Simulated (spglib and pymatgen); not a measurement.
## KVSO₆ structure problem

Space group P2₁2₁2₁ (No. 19); a = 5.5584 Å, b = 8.6406 Å, c = 11.2655 Å, α = β = γ = 90.00°

| atom | site | symmetry | x | y | z |
|---|---|---|---|---|---|
| K | 4a | 1 | 0.0271 | 0.1895 | 0.6402 |
| V | 4a | 1 | 0.0322 | 0.6543 | 0.4374 |
| S | 4a | 1 | 0.0333 | 0.0540 | 0.2891 |
| O | 4a | 1 | 0.2086 | 0.1297 | 0.2000 |
| O | 4a | 1 | 0.6743 | 0.2165 | 0.0089 |
| O | 4a | 1 | 0.0110 | 0.1465 | 0.3964 |
| O | 4a | 1 | 0.1977 | 0.5642 | 0.2858 |
| O | 4a | 1 | 0.4928 | 0.0093 | 0.4940 |
| O | 4a | 1 | 0.3920 | 0.1059 | 0.8079 |

Primitive lattice vectors (Å):
```
 5.5584   0.0000   0.0000
 0.0000   8.6406   0.0000
 0.0000   0.0000  11.2655
```

### Question
Compute the reciprocal basis b1, b2, b3 (a_i·b_j = 2π δ_ij).

### Answer
rows in 1/Å:
```
1.1304  0.0000  0.0000
0.0000  0.7272  0.0000
0.0000  0.0000  0.5577
```

Zone volume 0.4584 Å⁻³.

### Question
How many irreducible k-points remain of a Γ-centred 6×4×3 mesh, with time reversal?

### Answer
24 of 72.

Coordinates from mp-554334 of the Materials Project (computed, not measured). Worked out with spglib and pymatgen to 0.01 Å.
